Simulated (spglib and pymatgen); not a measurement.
**KBaCeBiO$_{6}$: a form to analyse**

```
CELL_PARAMETERS angstrom
      0.00000     4.36398     4.36398
      4.36398     0.00000     4.36398
      4.36398     4.36398     0.00000
ATOMIC_POSITIONS crystal
  K  0.25000 0.25000 0.25000
  Ba 0.75000 0.75000 0.75000
  Ce 0.50000 0.50000 0.50000
  Bi 0.00000 0.00000 0.00000
  O  0.75466 0.24534 0.24534
  O  0.75466 0.75466 0.24534
  O  0.24534 0.75466 0.75466
  O  0.24534 0.24534 0.75466
  O  0.24534 0.75466 0.24534
  O  0.75466 0.24534 0.75466
```

Task: Convert this structure to an XYZ file.

Result: 
```xyz
10
Lattice="0.0000 4.3640 4.3640 4.3640 0.0000 4.3640 4.3640 4.3640 0.0000" Properties=species:S:1:pos:R:3 pbc="T T T"
K      2.1820     2.1820     2.1820
Ba     6.5460     6.5460     6.5460
Ce     4.3640     4.3640     4.3640
Bi     0.0000     0.0000     0.0000
O      2.1413     4.3640     4.3640
O      4.3640     4.3640     6.5866
O      6.5866     4.3640     4.3640
O      4.3640     4.3640     2.1413
O      4.3640     2.1413     4.3640
O      4.3640     6.5866     4.3640
```

Coordinates from mp-1519349 of the Materials Project (computed, not measured). Worked out with spglib and pymatgen to 0.01 Å.
